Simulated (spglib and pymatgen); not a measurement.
Total pair distribution g(r) of the ideal crystal, all pairs weighted alike, broadened by a Gaussian of σ = 0.08 Å:

```
r (Å) | g(r)
      2.2 |  0.00
      2.3 | # 0.14
      2.4 | ############ 1.68
      2.5 | ############################## 4.25
      2.6 | ################ 2.29
      2.7 | ## 0.26
      2.8 |  0.01
      2.9 | # 0.15
      3.0 | ###### 0.91
      3.1 | ######### 1.29
      3.2 | ############# 1.84
      3.3 | ############################## 4.29
      3.4 | ################## 2.55
      3.5 | ## 0.32
      3.6 |  0.03
      3.7 | # 0.21
      3.8 | ### 0.46
      3.9 | #### 0.59
      4.0 | ##### 0.77
      4.1 | ## 0.32
      4.2 | #### 0.62
      4.3 | ################## 2.51
      4.4 | ############### 2.21
      4.5 | ### 0.41
      4.6 |  0.02
      4.7 |  0.00
      4.8 |  0.07
      4.9 | ###### 0.92
      5.0 | ################## 2.57
      5.1 | ########### 1.53
      5.2 | # 0.20
      5.3 | # 0.18
      5.4 | ######## 1.12
      5.5 | ########## 1.49
      5.6 | ### 0.50
      5.7 | #### 0.61
      5.8 | ########## 1.43
      5.9 | ############## 1.93
      6.0 | ######### 1.27
```

Question: Pick the candidate that matches the pair distribution.
(A) Yb3(GePd)4, Immm (No. 71), a = 4.1929 Å, b = 7.1742 Å, c = 13.9168 Å, α = β = γ = 90.00°
(B) Yb(GePd)2, I4/mmm (No. 139), a = b = 4.3419 Å, c = 10.0875 Å, α = β = γ = 90.00°
(C) YbCu4Pd, F-43m (No. 216), a = b = c = 6.9946 Å, α = β = γ = 90.00°
(D) YbBPd3, Pm-3m (No. 221), a = b = c = 4.2819 Å, α = β = γ = 90.00°

Answer: B, Yb(GePd)2, I4/mmm (No. 139), a = b = 4.3419 Å, c = 10.0875 Å, α = β = γ = 90.00°

Other candidates: Yb3(GePd)4, DFT-relaxed, Materials Project mp-10415; YbCu4Pd, DFT-relaxed, Materials Project mp-1077750; YbBPd3, DFT-relaxed, Materials Project mp-10135.

The structure is the DFT-relaxed one (GGA, GGA+U or r2SCAN) of Materials Project entry mp-3296. Analysis: spglib and pymatgen, 0.01 Å.
